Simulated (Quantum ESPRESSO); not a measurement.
Quantum ESPRESSO 7.5, DFT, PBE, plane waves, SSSP 1.1.2 efficiency PBE: cubic BN with a vacancy, atoms displaced (N8B7), unrelaxed at the host's lattice constant, 15 atoms. Basis and mesh were picked for this test and aren't claimed converged.

* **cell**: 5.11, 5.11, 5.11 Å; 60, 60, 60°
* **distance to the nearest atom**: 1.43 to 1.54 Å
* **task**: scf
* **k mesh**: 4×4×4
* **ecutwfc**: 45 Ry
* **ecutrho**: 360 Ry
* **occupations**: smearing
* **smearing**: gaussian
* **degauss**: 0.005 Ry
* **conv_thr**: 1.5e-08 Ry
* **tprnfor**: true
* **tstress**: false
* **k-point pools (-nk)**: 8
* **diagonalization**: david (default)
* **k-points computed**: 36
* **bands**: 37
* **electrons**: 61
* **G-vectors of the density**: 73601
* **FFT grid**: 60×60×60

Settings of this run: mixing_mode = plain, mixing_beta = 0.7, mixing_ndim = 2; 8 ranks.

| SCF iteration | band solver's avg # of iterations (first pass) | estimated scf accuracy (Ry) |
|---|---|---|
| 1 | 2.4 | 1.39509095 |
| 2 | 2.9 | 1.04376725 |
| 3 | 2.0 | 0.69946506 |
| 4 | 1.8 | 0.08934563 |
| 5 | 5.9 | 0.06750116 |
| 6 | 1.9 | 0.04945936 |
| 7 | 1.1 | 0.00085083 |
| 8 | 11.6 | 0.00104181 |
| 9 | 2.0 | 0.00049223 |
| 10 | 2.0 | 0.00039474 |
| 11 | 1.9 | 0.00032171 |
| 12 | 1.6 | 0.00009189 |
| 13 | 2.7 | 0.00073314 |
| 14 | 2.4 | 0.00008030 |
| … | … | … |
| 51 | 19.4 | 2.48728026 |
| 52 | 19.0 | 2.55329486 |
| 53 | 19.7 | 2.48061191 |
| 54 | 19.9 | 2.87347584 |
| 55 | 19.6 | 2.43835956 |
| 56 | 19.2 | 2.78621593 |
| 57 | 19.9 | 2.82671383 |
| 58 | 19.9 | 2.63129791 |
| … | … | … |
| 93 | 19.9 | 2.78687614 |
| 94 | 19.9 | 2.78268558 |
| 95 | 19.6 | 2.66732845 |
| 96 | 19.6 | 2.88453953 |
| 97 | 19.9 | 2.78660556 |
| 98 | 19.9 | 2.78316521 |
| 99 | 19.6 | 2.66709507 |
| 100 | 19.6 | 2.88452973 |

It was not converged after the 100 iterations allowed.

**Question.** What should be changed so that self-consistency is reached?

**Answer.** Several could match; the one computed here: mixing_ndim = 8 (default) (14 SCF iterations) or mixing_ndim = 16 (15 SCF iterations), all else kept. The other changes of this size gave: mixing_ndim = 4 (18). Counts are of single runs.
